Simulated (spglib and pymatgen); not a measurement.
## LiCrPHO$_{5}$ in P-1

Space group P-1 (No. 2); a = 5.070 Å, b = 5.299 Å, c = 7.192 Å, α = 106.53°, β = 109.16°, γ = 97.78°

```tsv
atom	site	symmetry	x	y	z
Li	2i	1	0.2530	0.6059	0.1750
Cr	1b	-1	0.0000	0.0000	0.5000
Cr	1a	-1	0.0000	0.0000	0.0000
H	2i	1	0.3594	0.0685	0.3474
P	2i	1	0.6768	0.3617	0.2311
O	2i	1	0.1604	0.9545	0.2774
O	2i	1	0.7327	0.2112	0.3870
O	2i	1	0.3114	0.3391	0.6632
O	2i	1	0.3673	0.2437	0.0658
O	2i	1	0.8896	0.3412	0.1183
```

### Question
Do the factor-group analysis of the Γ-point phonons.

### Answer
Point group -1, 18 atoms in the primitive cell, 54 modes. Γ = 24Ag + 30Au. Acoustic: 3Au. IR active: 27Au. Raman active: 24Ag. Silent: none. (Labels as in phonopy's character tables, standard setting.)

Structure: Materials Project mp-753051, relaxed with DFT. By spglib and pymatgen, symprec 0.01 Å.
